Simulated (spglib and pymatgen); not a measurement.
Simulated powder pattern, Co Kα, λ = 1.79026 Å (kinematic, ideal powder, no thermal factors, no anomalous dispersion; the 14 strongest lines at most, above 1 %, up to 2θ = 90°):

```tsv
2θ (°)	I/Imax (%)
30.76	59
33.94	85
36.39	78
38.92	27
40.48	100
43.03	75
48.75	73
58.76	20
64.07	25
65.17	50
65.46	30
71.42	23
85.72	30
87.15	20
```

Question: Pick the candidate that matches the pattern.
(A) PrCuGe, P-6m2 (No. 187), a = b = 4.1952 Å, c = 4.1960 Å, α = β = 90.00°, γ = 120.00°
(B) PrScGe, I4/mmm (No. 139), a = b = 4.3378 Å, c = 16.1194 Å, α = β = γ = 90.00°
(C) HfScGe4, Amm2 (No. 38), a = 3.7508 Å, b = 3.8114 Å, c = 15.1349 Å, α = β = γ = 90.00°
(D) PrScSi, I4/mmm (No. 139), a = b = 4.3109 Å, c = 16.0237 Å, α = β = γ = 90.00°

Answer: B, PrScGe, I4/mmm (No. 139), a = b = 4.3378 Å, c = 16.1194 Å, α = β = γ = 90.00°

Other candidates: PrScSi, DFT-relaxed, Materials Project mp-1024960; HfScGe4, DFT-relaxed, Materials Project mp-1224337; PrCuGe, DFT-relaxed, Materials Project mp-1219977.

The structure is the DFT-relaxed one (GGA, GGA+U or r2SCAN) of Materials Project entry mp-4738. Analysis: spglib and pymatgen, 0.01 Å.
